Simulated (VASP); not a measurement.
## A VASP study of Ni2N (BEEF-vdW): structure first, properties next

Wanted: the relaxed cell of Ni2N and its properties. The steps: rough relaxation of the start cell, relaxing cell and atoms (BEEF-vdW), second relaxation, single point with fields (BEEF-vdW), band structure (BEEF-vdW), density of states (BEEF-vdW), volume scan with BEEF-vdW, fit for BEEF-vdW, field gradients at the nuclei (BEEF-vdW) and ionic relaxation at fixed cell (BEEF-vdW) with a changed input. The cell is generated by rule, not measured, and may not be a known phase. Left out of this account: at least 1 further run (relaxation: a spoilt try). The atoms of the start are displaced at random from the sites of a Pmmm cell.

Main program and level: VASP 6.6.1; BEEF-vdW, spin-polarised from a ferromagnetic start; plane waves and PAW (Ni, N); invented cell.

Report form: the programs' logs are mostly left out.

## 1. Set-up

Before any relaxation, the start is as follows. Symmetry: P1, No. 1, triclinic system. The conventional cell has a = 1.725 Å, b = 5.070 Å, c = 5.445 Å, α = 90.00°, β = 90.00°, γ = 90.00°. Nearest to Ni lie 2 Ni at 1.72 Å. N has 2 N at 1.72 Å nearest. Farther neighbours and most contacts between anions are not listed.

## 2. Rough relaxation of the start cell

The start is only an estimate, so a cheap relaxation brings it near a minimum before any careful run. BEEF-vdW is fitted to surface and molecular data. LUSE_VDW switches on a nonlocal correlation term for dispersion.

File INCAR:

```
SYSTEM = Ni2N
PREC = Normal
ENCUT = 520
EDIFF = 1E-05
NELM = 60
ISMEAR = 0
SIGMA = 0.05
LREAL = .FALSE.
ALGO = Fast
GGA = BF
LUSE_VDW = .TRUE.
ZAB_VDW = -1.8867
LASPH = .TRUE.
NBANDS = 20
ISPIN = 2
MAGMOM = 1 1 0
LMAXMIX = 4
LORBIT = 11
LWAVE = .FALSE.
LCHARG = .FALSE.
IBRION = 2
NSW = 40
ISIF = 3
EDIFFG = -0.04
```

File POSCAR:

```
Ni2N
1.0
    1.7248879500      0.0000000000      0.0000000000
    0.0000000000      5.0697101400      0.0000000000
    0.0000000000      0.0000000000      5.4451112700
Ni N
2 1
Direct
   -0.0025430000      0.4971710000      0.5002060000
   -0.0072080000     -0.0006790000     -0.0019680000
    0.0026650000     -0.0042310000      0.5039480000
```

File KPOINTS:

```
Automatic mesh
0
Gamma
9 3 3
0 0 0
```

The projector-augmented-wave data sets are Ni and N (PBE family, release 64).

Started as:

```
$ mpirun -np 1 vasp_std
```

Elapsed: 11 min, on 1 MPI rank of Intel Xeon 6975P-C (Granite Rapids), shared host; peak memory 0.3 GiB.

The moments of this start collapse, so this run ends in a non-magnetic state; other starts or orders were not tried. The k-mesh is coarse for a metal. In some ionic steps the electronic loop met its limit (NELM), so the energies of those steps, and differences from them, are uncertain. This relaxation is a rough one on cheap settings, only to bring the start near its minimum. The PAW data sets were made with PBE, which is usual practice but a small mismatch for other functionals. After so large a change of volume the plane waves of the start cell no longer fit, so the final stress carries a basis-set error.

Relaxation path:

```csv
step,energy less that of the first step (eV),largest force (eV/Å),pressure (GPa),volume (Å³)
1,0.0000,0.0941,31.74,47.62
2,-4.0074,0.1818,-26.13,65.67
3,-4.4372,0.1985,-17.83,58.56
4,-7.0013,0.2163,-22.04,45.14
5,-1.1816,3.6432,223.32,24.09
6,-8.0196,0.1908,-22.95,41.44
7,-9.1287,0.5351,12.05,32.30
8,-9.1887,0.3415,-3.32,34.50
9,-9.2053,0.3851,0.97,33.73
10,-9.3893,1.3662,21.27,30.93
11,-9.5168,0.5811,10.72,31.96
12,-9.5788,0.2224,-7.92,34.73
13,-9.6291,0.2974,-1.59,33.50
14,-9.6291,0.2957,-1.85,33.53
15,-9.6363,0.1390,-0.03,33.14
16,-9.6366,0.0620,-0.01,33.20
17,-9.6366,0.0575,-0.22,33.22
18,-9.6366,0.0598,-0.59,33.21
19,-9.6369,0.0542,0.39,33.05
20,-9.6369,0.0425,0.29,33.10
21,-9.6371,0.0399,0.20,33.12
```

```
     cell as run  before  after   change
           a (Å)   1.725  2.504  +45.2 %
           b (Å)   5.070  3.635  -28.3 %
           c (Å)   5.445  3.638  -33.2 %
           β (°)   90.00  89.98   -0.0 %
volume (Å³/atom)   15.87  11.04  -30.4 %
```

The atoms that moved most (Å, as changes of fractional coordinates times the final cell):

```
atom      dx      dy      dz  length
 Ni2   0.009  -0.004   0.011   0.014
  N3  -0.012   0.004  -0.006   0.014
 Ni1   0.003   0.000  -0.005   0.006
```

The relaxed structure:

```
Ni N
1.0
     2.50450    0.00007    0.00030
     0.00007    3.63533   -0.00001
     0.00093   -0.00016    3.63771
Ni N
2 1
Cartesian
  -0.0025 1.8077 1.8147
  -0.0094 -0.0067 0.0036
  -0.0049 -0.0116 1.8274
```

Numbers from this step:

- electrons: 25
- bands: 20
- irreducible k-points: 41
- symmetry operations: 1
- free energy (TOTEN): -10.53 eV
- energy at zero smearing: -10.53 eV
- Fermi energy: 6.582 eV
- pressure: 0.1957 GPa
- moment of the cell, from the last line of the log: 0 μB
- metallic, judged on the points sampled: yes
- SCF cycles over all ionic steps: 397

Spin moment in the PAW sphere by atom:

```csv
atom,spin moment in the PAW sphere (μB)
Ni1,0.0010
Ni2,-0.0070
N3,-0.0010
```

It ends with a largest force of 0.040 eV/Å and a pressure of 0.20 GPa.

## 3. Relaxing cell and atoms (BEEF-vdW)

Properties are meant for the cell that this level of theory prefers, so cell and atoms are relaxed first (ISIF = 3) until forces and stress are small; EDIFFG sets the threshold.

File INCAR:

```
SYSTEM = Ni2N
PREC = Accurate
ENCUT = 520
EDIFF = 1E-06
NELM = 100
ISMEAR = 0
SIGMA = 0.05
LREAL = .FALSE.
ALGO = Normal
GGA = BF
LUSE_VDW = .TRUE.
ZAB_VDW = -1.8867
LASPH = .TRUE.
NBANDS = 20
ISPIN = 2
MAGMOM = 1 1 0
LMAXMIX = 4
LORBIT = 11
LWAVE = .FALSE.
LCHARG = .FALSE.
IBRION = 2
NSW = 60
ISIF = 3
EDIFFG = -0.01
```

File POSCAR:

```
Ni2N
1.0
    3.6353275100      0.0000000000      0.0000000000
    0.0000000000      2.5044957300      0.0000000000
   -0.0001640100      0.0000000000      3.6377143500
Ni N
2 1
Direct
    0.4972898930      0.0000000000      0.4988603520
    0.9981448370      0.0000000000      0.0009893980
    0.9968262700      0.0000000000      0.5023362500
```

File KPOINTS:

```
Automatic mesh
0
Gamma
6 9 6
0 0 0
```

The cell reached was symmetrised within 0.01 Å before this step, which raises the operations from 1 to 2, which the run then keeps.

Started as:

```
$ mpirun -np 1 vasp_std
```

The job ended after 11 min (1 MPI rank; peak memory 0.38 GiB).

The run keeps the 2 symmetry operations of its start, so it cannot find a distortion of lower symmetry.

Relaxation path:

| step | energy less that of the first step (eV) | largest force (eV/Å) | pressure (GPa) | volume (Å³) |
| --- | --- | --- | --- | --- |
| 1 | 0.0000 | 0.0871 | 4.04 | 33.12 |
| 2 | -0.0657 | 0.0586 | 0.14 | 34.45 |
| 3 | -0.0859 | 0.1412 | -2.22 | 35.58 |
| 4 | -0.0869 | 0.1620 | -2.74 | 35.87 |
| 5 | -0.0837 | 0.1597 | 4.78 | 35.14 |
| 6 | -0.0971 | 0.0316 | 0.59 | 35.52 |
| 7 | -0.0971 | 0.0282 | 0.67 | 35.52 |
| 8 | -0.0979 | 0.0613 | 0.34 | 35.71 |
| 9 | -0.0980 | 0.0895 | 0.38 | 35.77 |
| 10 | -0.0981 | 0.0497 | -0.46 | 36.04 |
| 11 | -0.0983 | 0.0111 | -0.13 | 35.92 |
| 12 | -0.0983 | 0.0015 | -0.19 | 35.94 |
| 13 | -0.0984 | 0.0421 | 0.08 | 35.94 |
| 14 | -0.0984 | 0.0310 | 0.00 | 35.94 |
| 15 | -0.0984 | 0.0279 | 0.09 | 35.94 |
| 16 | -0.0984 | 0.0028 | 0.14 | 35.98 |
| 17 | -0.0984 | 0.0145 | 0.05 | 35.99 |
| 18 | -0.0984 | 0.0088 | 0.10 | 35.98 |

```csv
cell as run,before,after,change
a (Å),3.635,3.607,-0.8 %
b (Å),2.504,2.766,+10.4 %
c (Å),3.638,3.607,-0.8 %
volume (Å³/atom),11.04,11.99,+8.6 %
```

The relaxed structure:

```xyz
3
Lattice="3.6074 0.0000 0.0001 0.0000 2.7655 0.0000 -0.0001 0.0000 3.6070" Properties=species:S:1:pos:R:3 pbc="T T T"
Ni    1.7945    0.0000    1.8064
Ni    3.5980    0.0000    0.0024
N     3.5981    0.0000    1.8063
```

Numbers from this step:

| Quantity | Value |
| --- | --- |
| irreducible k-points | 100 |
| symmetry operations | 2 |
| free energy (TOTEN) | -10.78 eV |
| energy at zero smearing | -10.78 eV |
| Fermi energy | 5.742 eV |
| pressure | 0.09562 GPa |
| SCF cycles over all ionic steps | 156 |

It ends with a largest force of 0.009 eV/Å and a pressure of 0.10 GPa.

## 4. Second relaxation

The basis stayed that of the start cell while the cell moved. A rerun from the cell reached resets it; the error of the finite cutoff stays. The mesh changes with the cell too.

INCAR is that of step 3.

File POSCAR:

```
Ni2N
1.0
    3.6072136300      0.0000000000      0.0000000000
    0.0000000000      3.6072136300      0.0000000000
    0.0000000000      0.0000000000      2.7655259800
Ni N
2 1
Direct
    0.5000000000      0.0000000000      0.0000000000
    0.0000000000      0.5000000000      0.0000000000
    0.5000000000      0.5000000000      0.0000000000
```

File KPOINTS:

```
Automatic mesh
0
Gamma
6 6 8
0 0 0
```

The cell reached was symmetrised within 0.01 Å before this step, which raises the operations from 2 to 16, which the run then keeps.

Started as:

```
$ mpirun -np 1 vasp_std
```

It took 5 min on 1 MPI rank; peak memory 0.35 GiB.

The run keeps the 16 symmetry operations of its start, so it cannot find a distortion of lower symmetry.

Step by step:

```
step  energy less that of the first step (eV)  largest force (eV/Å)  pressure (GPa)  volume (Å³)
   1                                   0.0000                0.0000            0.37        35.99
   2                                  -0.0007                0.0000            0.12        36.13
   3                                  -0.0019                0.0000           -0.69        36.56
   4                                  -0.0020                0.0000           -0.92        36.74
   5                                  -0.0023                0.0000           -0.86        36.76
   6                                  -0.0029                0.0000           -0.67        36.83
   7                                  -0.0038                0.0000           -0.37        36.96
   8                                  -0.0029                0.0000            0.42        37.21
   9                                  -0.0039                0.0000           -0.21        37.02
  10                                  -0.0039                0.0000           -0.16        37.02
  11                                  -0.0039                0.0000           -0.08        37.04
```

| conventional cell, symmetrised | before | after | change |
| --- | --- | --- | --- |
| a (Å) | 3.607 | 3.599 | -0.2 % |
| b (Å) | 3.607 | 3.599 | -0.2 % |
| c (Å) | 2.766 | 2.859 | +3.4 % |
| volume (Å³/atom) | 11.99 | 12.35 | +2.9 % |

Final coordinates:

```cif
data_structure
_symmetry_space_group_name_H-M 'P 1'
_symmetry_Int_Tables_number 1
_cell_length_a 3.5994
_cell_length_b 3.5994
_cell_length_c 2.8590
_cell_angle_alpha 90.000
_cell_angle_beta 90.000
_cell_angle_gamma 90.000
_cell_volume 37.04
loop_
_atom_site_label
_atom_site_type_symbol
_atom_site_fract_x
_atom_site_fract_y
_atom_site_fract_z
_atom_site_occupancy
Ni1 Ni 0.50000 0.00000 0.00000 1
Ni2 Ni 0.00000 0.50000 0.00000 1
N3 N 0.50000 0.50000 0.00000 1
```

Numbers from this step:

| Property | Result |
| --- | --- |
| irreducible k-points | 50 |
| symmetry operations | 16 |
| free energy (TOTEN) | -10.79 eV |
| energy at zero smearing | -10.79 eV |
| Fermi energy | 5.427 eV |
| pressure | -0.07993 GPa |
| SCF cycles over all ionic steps | 94 |

It ends with forces that vanish by symmetry and a pressure of -0.08 GPa.

## 5. Single point with fields (BEEF-vdW)

The relaxed cell gets a fresh self-consistent run, on a basis set for its own volume, to fix the density and to check the remaining stress.

Changes to INCAR since step 4:

```diff
@@ -19,6 +19,5 @@
 LWAVE = .FALSE.
-LCHARG = .FALSE.
-IBRION = 2
-NSW = 60
-ISIF = 3
-EDIFFG = -0.01
+LCHARG = .TRUE.
+ISIF = 2
+LELF = .TRUE.
+LVHAR = .TRUE.
```

File POSCAR:

```
Ni2N
1.0
    3.5993620795      0.0000000000      0.0000000000
    0.0000000000      3.5993620795      0.0000000000
    0.0000000000      0.0000000000      2.8590303450
Ni N
2 1
Direct
    0.5000000000      0.0000000000      0.0000000000
    0.0000000000      0.5000000000      0.0000000000
    0.5000000000      0.5000000000      0.0000000000
```

KPOINTS is that of step 4.

Started as:

```
$ mpirun -np 1 vasp_std
```

Elapsed: 49 s, on 1 MPI rank; peak memory 0.35 GiB.

With spin, VASP writes an ELF for each channel.

Numbers from this step:

| Quantity | Value |
| --- | --- |
| SCF cycles | 17 |
| pressure | -0.08252 GPa |

Valence electrons inside each PAW sphere by angular momentum. Sphere charges, by row:

```csv
atom,s (e),p (e),d (e),tot (e)
Ni1,0.464,0.536,8.408,9.409
Ni2,0.464,0.536,8.408,9.409
N3,1.284,2.445,0,3.729
```

ELF of up spins in the ab plane at fractional z = 0.000, with atoms of Ni and N within 0.2 Å of it. It is the smooth field of the valence electrons, not physical close to the nuclei.

Ten even steps from '0' (0.00) to '9' (0.80), each cell a mean:
```
22221000002222
22222100012222
22222222222222
12224577653222
00126999995210
00037986896200
00038952697200
00038975897200
00136999995210
11224688764221
22222333322222
22222100012222
22221000002222
22221000001222
```
Columns run along a (3.6 Å), rows up along b (3.6 Å). Atoms in or near the plane, at fractional coordinates: Ni at (0.50, 0.00), Ni at (0.00, 0.50), N at (0.50, 0.50).

Valence density in the ab plane at fractional z = 0.000, with atoms of Ni and N within 0.2 Å of it. It is the smooth field of the valence electrons, not physical close to the nuclei.

Ten even steps from '_' (0 e/Å³) to '@' (13 e/Å³), each cell a mean:
```
__________::**##++::________
__________..::--::..________
______________..____________
____________________________
--::________......______..::
##==..____..::::::..____::++
@@**::____..::::::..__..--##
##++::____..::::::..____::**
--::..______......______..::
____________________________
____________________________
__________..::::..__________
__________::++**==::________
__________--##@@##--________
```
Columns run along a (3.6 Å), rows up along b (3.6 Å). Atoms in or near the plane, at fractional coordinates: Ni at (0.50, 0.00), Ni at (0.00, 0.50), N at (0.50, 0.50).

Electrostatic potential energy in the ab plane at fractional z = 0.000, with atoms of Ni and N within 0.2 Å of it. With pseudopotentials it is smooth inside the atoms' cores, unlike the true potential.

Values in eV, 14 rows by 14 columns, each cell a mean:
```
  3   2   2  -3 -16 -46 -79 -88 -74 -39 -11  -1   2   2
  2   2   1  -1  -9 -25 -47 -57 -43 -21  -7   0   1   2
 -2  -1   0  -1  -4 -10 -18 -22 -17  -9  -3  -1   0  -1
-14 -11  -6  -2  -2  -4  -8 -10  -7  -4  -2  -3  -7 -11
-46 -35 -18  -7  -4 -10 -24 -31 -21  -8  -4  -9 -21 -39
-83 -69 -37 -13  -8 -27 -47 -47 -44 -21  -7 -17 -43 -74
-93 -84 -49 -17 -12 -38 -46 -34 -47 -31 -10 -22 -57 -88
-88 -74 -40 -14  -9 -31 -48 -46 -47 -24  -8 -18 -47 -79
-54 -42 -22  -8  -4 -13 -31 -38 -27 -10  -4 -10 -25 -46
-20 -15  -8  -3  -2  -4  -9 -12  -8  -4  -2  -4  -9 -16
 -4  -3  -1  -1  -3  -8 -14 -17 -13  -7  -2  -1  -1  -3
  2   1   1  -1  -8 -22 -40 -49 -37 -18  -6   0   1   2
  3   2   1  -3 -15 -42 -74 -84 -69 -35 -11  -1   2   2
  3   3   2  -4 -20 -54 -88 -93 -83 -46 -14  -2   2   3
```
Columns run along a (3.6 Å; values clipped at the 3rd and 97th percentile), rows up along b (3.6 Å). Atoms in or near the plane, at fractional coordinates: Ni at (0.50, 0.00), Ni at (0.00, 0.50), N at (0.50, 0.50).

In this run the pressure is -0.08 GPa, small enough to go on; single stress components reach 0.09 GPa.

## 6. Band structure (BEEF-vdW)

The mesh alone shows little of the dispersion and can miss band extrema, so KPOINTS_OPT adds a path through the symmetry points after the self-consistent cycle.

Changes to INCAR since step 5:

```diff
@@ -13,3 +13,3 @@
 LASPH = .TRUE.
-NBANDS = 20
+NBANDS = 27
 ISPIN = 2
@@ -19,5 +19,2 @@
 LWAVE = .FALSE.
-LCHARG = .TRUE.
-ISIF = 2
-LELF = .TRUE.
-LVHAR = .TRUE.
+LCHARG = .FALSE.
```

POSCAR is that of step 5.

KPOINTS is that of step 5.

File KPOINTS_OPT:

```
Line mode
16
Line-mode
Reciprocal
  0.00000000   0.00000000   0.00000000 GAMMA
  0.00000000   0.50000000   0.00000000 X

  0.00000000   0.50000000   0.00000000 X
  0.50000000   0.50000000   0.00000000 M

  0.50000000   0.50000000   0.00000000 M
  0.00000000   0.00000000   0.00000000 GAMMA

  0.00000000   0.00000000   0.00000000 GAMMA
  0.00000000   0.00000000   0.50000000 Z

  0.00000000   0.00000000   0.50000000 Z
  0.00000000   0.50000000   0.50000000 R

  0.00000000   0.50000000   0.50000000 R
  0.50000000   0.50000000   0.50000000 A

  0.50000000   0.50000000   0.50000000 A
  0.00000000   0.00000000   0.50000000 Z

  0.00000000   0.50000000   0.00000000 X
  0.00000000   0.50000000   0.50000000 R

  0.50000000   0.50000000   0.00000000 M
  0.50000000   0.50000000   0.50000000 A
```

Started as:

```
$ mpirun -np 1 vasp_std
```

It took 1.8 min on 1 MPI rank; peak memory 0.4 GiB.

This step gave:

```
bands    : 27
pressure : -0.08058 GPa
```

Both spin channels agree. Electronic bands along the path, in eV, zero at the Fermi level; # counts the bands kept in this run:

```
          point     #8     #9    #10    #11    #12    #13   #14   #15
              Γ  -1.80  -1.25  -1.13  -0.79  -0.79  -0.59  2.83  7.56
0.47 of the way  -1.74  -1.00  -0.99  -0.85  -0.39   0.11  3.67  6.30
              X  -1.66  -1.29  -1.03  -0.93  -0.07   0.97  4.12  5.59
0.53 of the way  -1.56  -1.33  -1.32  -0.63   0.35   1.46  3.17  6.44
              M  -1.45  -1.18  -0.52  -0.12   0.61   0.61  1.89  8.70
0.47 of the way  -1.53  -1.44  -1.24  -0.67   0.34   0.94  4.07  6.30
              Γ  -1.80  -1.25  -1.13  -0.79  -0.79  -0.59  2.83  7.56
0.47 of the way  -1.73  -1.13  -0.95  -0.95  -0.86  -0.58  2.98  8.04
              Z  -1.56  -1.14  -1.14  -0.58  -0.38  -0.29  3.70  5.51
0.47 of the way  -1.25  -1.03  -0.88  -0.43  -0.33   0.03  3.77  6.31
              R  -1.45  -1.26  -0.58  -0.09   0.05   0.32  3.26  6.68
0.47 of the way  -1.15  -1.08  -0.57   0.23   0.52   1.11  3.52  5.55
              A  -0.77  -0.45  -0.45   1.02   1.75   1.75  3.14  3.98
0.47 of the way  -1.61  -1.01  -0.44  -0.40   0.24   0.98  4.02  5.79
              Z  -1.56  -1.14  -1.14  -0.58  -0.38  -0.29  3.70  5.51
      jump to X  -1.66  -1.29  -1.03  -0.93  -0.07   0.97  4.12  5.59
0.53 of the way  -1.50  -1.21  -1.19  -0.93   0.00   0.37  4.96  5.34
              R  -1.45  -1.26  -0.58  -0.09   0.05   0.32  3.26  6.68
      jump to M  -1.45  -1.18  -0.52  -0.12   0.61   0.61  1.89  8.70
0.53 of the way  -1.28  -1.28  -0.66   0.81   0.81   1.33  1.58  6.73
              A  -0.77  -0.45  -0.45   1.02   1.75   1.75  3.14  3.98
```

Of the projections kept (Ni, N), the largest for each band there, as a share of the weight inside these atoms' spheres; weight between the spheres isn't counted:

```csv
point,#8,#9,#10,#11,#12,#13,#14,#15
Γ,Ni 1.00,N 0.91,Ni 1.00,Ni 1.00,Ni 1.00,Ni 1.00,Ni 0.81,Ni 1.00
X,Ni 1.00,Ni 1.00,Ni 1.00,Ni 1.00,Ni 0.78,Ni 0.54,Ni 0.80,Ni 0.63
M,Ni 1.00,Ni 1.00,Ni 1.00,Ni 1.00,Ni 0.94,Ni 0.94,Ni 0.50,Ni 0.57
Γ,Ni 1.00,N 0.91,Ni 1.00,Ni 1.00,Ni 1.00,Ni 1.00,Ni 0.81,Ni 1.00
Z,Ni 1.00,Ni 1.00,Ni 1.00,Ni 1.00,Ni 0.98,Ni 1.00,N 0.59,Ni 0.83
R,Ni 1.00,Ni 0.99,Ni 0.99,Ni 0.84,Ni 0.75,Ni 0.95,Ni 1.00,Ni 0.64
```

There is no gap at this level.

Of the bands kept, 3 cross the Fermi level on this path.

(Part 1 of 2 ends here.)

[Lines on the potential files, build, host, timing and source positions are cut from VASP's logs without a mark.]

[Logs are printed without paths, hosts, clocks, repeated set-up lines and the standing remarks that a program may print on its own settings, such as how far it seeks lower states.]

[Hosts, paths, dates, database ids (printed as entryN), source tags and the programs' standing remarks are cut or masked in the printed files.]

[A measured line is paired with the nearest computed mode of its activity, which favours agreement.]

[In band tables of VASP the shares of atoms and orbitals are scaled to a sum of 1 inside the atoms' spheres.]
